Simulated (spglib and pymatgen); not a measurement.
Ho$_{4}$MgRu: one structure

```
CELL_PARAMETERS angstrom
      0.00000     6.80054     6.80054
      6.80054     0.00000     6.80054
      6.80054     6.80054     0.00000
ATOMIC_POSITIONS crystal
  Ho 0.65659 0.03023 0.65659
  Ho 0.65659 0.65659 0.03023
  Ho 0.65659 0.65659 0.65659
  Ho 0.03023 0.65659 0.65659
  Ho 0.81314 0.18686 0.18686
  Ho 0.81314 0.81314 0.18686
  Ho 0.18686 0.81314 0.81314
  Ho 0.18686 0.18686 0.81314
  Ho 0.18686 0.81314 0.18686
  Ho 0.81314 0.18686 0.81314
  Ho 0.43831 0.06169 0.06169
  Ho 0.43831 0.43831 0.06169
  Ho 0.06169 0.43831 0.43831
  Ho 0.06169 0.06169 0.43831
  Ho 0.06169 0.43831 0.06169
  Ho 0.43831 0.06169 0.43831
  Mg 0.42105 0.73685 0.42105
  Mg 0.42105 0.42105 0.73685
  Mg 0.42105 0.42105 0.42105
  Mg 0.73685 0.42105 0.42105
  Ru 0.86123 0.41631 0.86123
  Ru 0.86123 0.86123 0.41631
  Ru 0.86123 0.86123 0.86123
  Ru 0.41631 0.86123 0.86123
```

Problem. Give the reciprocal lattice vectors (with 2π) and the volume of the Brillouin zone.

Solution. rows in 1/Å:
```
-0.4620   0.4620   0.4620
 0.4620  -0.4620   0.4620
 0.4620   0.4620  -0.4620
```

Zone volume 0.3943 Å⁻³.

Problem. How many irreducible k-points remain of a Γ-centred 4×4×4 mesh, with time reversal?

Solution. 8 of 64.

Problem. Which high-symmetry points and path would a band plot use?

Solution. Several could match; the one computed here: the path of Hinuma et al. (seekpath, lattice type cF2): Γ–X, X–U, K–Γ, Γ–L, L–W, W–X.

| point | k1 | k2 | k3 |
|---|---|---|---|
| Γ | 0.0000 | 0.0000 | 0.0000 |
| X | 0.5000 | 0.0000 | 0.5000 |
| U | 0.6250 | 0.2500 | 0.6250 |
| K | 0.3750 | 0.3750 | 0.7500 |
| L | 0.5000 | 0.5000 | 0.5000 |
| W | 0.5000 | 0.2500 | 0.7500 |

The structure is the DFT-relaxed one (GGA, GGA+U or r2SCAN) of Materials Project entry mp-1212321. Worked out with spglib and pymatgen to 0.01 Å.
